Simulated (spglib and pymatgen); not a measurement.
```cif
data_Fe4Mn4P4
_chemical_formula_sum 'Mn4 Fe4 P4'
_space_group_name_H-M_alt 'Pnma'
_space_group_IT_number 62
_space_group_name_Hall '-P 2ac 2n'
_cell_length_a 5.78734
_cell_length_b 3.51749
_cell_length_c 6.62014
_cell_angle_alpha 90.000
_cell_angle_beta 90.000
_cell_angle_gamma 90.000
loop_
_atom_site_label
_atom_site_type_symbol
_atom_site_symmetry_multiplicity
_atom_site_Wyckoff_symbol
_atom_site_fract_x
_atom_site_fract_y
_atom_site_fract_z
_atom_site_occupancy
Mn1 Mn 4 c 0.03024 0.25000 0.17177 1
Fe1 Fe 4 c 0.14736 0.25000 0.56273 1
P1 P 4 c 0.23082 0.75000 0.37598 1
```

Problem. How many optical modes are there at Γ, of which symmetry, and which show in IR and Raman spectra?

Solution. Point group mmm, 12 atoms in the primitive cell, 36 modes. Γ = 6Ag + 3B1g + 6B2g + 3B3g + 3Au + 6B1u + 3B2u + 6B3u. Acoustic: B1u + B2u + B3u. IR active: 5B1u + 2B2u + 5B3u. Raman active: 6Ag + 3B1g + 6B2g + 3B3g. Silent: 3Au. (Labels as in phonopy's character tables, standard setting.)

The structure is the DFT-relaxed one (GGA, GGA+U or r2SCAN) of Materials Project entry mp-1101988. Worked out with spglib and pymatgen to 0.01 Å.
